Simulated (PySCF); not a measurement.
Gas-phase reaction: 2 HBNH + 2 O₂ → 2 HBO₂ + N₂H₂

Computed with PySCF (xtb for GFN2) and rigid-rotor harmonic-oscillator thermochemistry at 1 bar. † marks an energy on the PBE0/def2-TZVP geometry and frequencies; other levels use their own. CCSD(T) freezes the core. 6-31G* has spherical d functions here. Open shells (unrestricted): O₂ (multiplicity 3); the rest are closed-shell singlets. GFN2 has no spin-polarisation term. B3LYP is the form with VWN-RPA correlation. HBNH: computed as isolated molecules; such fragments, hydroxides, amides, oligomers or adducts are transient or little studied in the gas. CCSD(T) isn't extrapolated to the basis-set limit; its ΔH°(298 K) is -953.8 kJ in def2-SVP and -970.9 kJ in def2-TZVPP. The harmonic model lacks anharmonicity and excited electronic states, which grow with temperature; levels with a mode under 35 cm⁻¹ are left out.

ΔH° and ΔS° at 298 K: B3LYP/6-31G* -900 kJ, -125 J/K; B3LYP/def2-TZVP† -923 kJ, -126 J/K; BLYP/def2-TZVP† -897 kJ, -126 J/K; CCSD(T)/def2-SVP† -954 kJ, -126 J/K; GFN2-xTB -1374 kJ, -127 J/K.

### Question
With the heat capacities included, give log10 K (1 bar) at 500, 800, 1000, 1600, 2000 K from B3LYP/6-31G*, B3LYP/def2-TZVP†, BLYP/def2-TZVP†, CCSD(T)/def2-SVP†, GFN2-xTB.

### Answer
```csv
T (K),B3LYP/6-31G*,B3LYP/def2-TZVP†,BLYP/def2-TZVP†,CCSD(T)/def2-SVP†,GFN2-xTB
500,87.4,89.7,87.0,92.9,136.8
800,51.9,53.3,51.6,55.3,82.8
1000,40.0,41.1,39.8,42.7,64.7
1600,22.1,22.8,22.0,23.8,37.6
2000,16.2,16.7,16.0,17.5,28.5
```
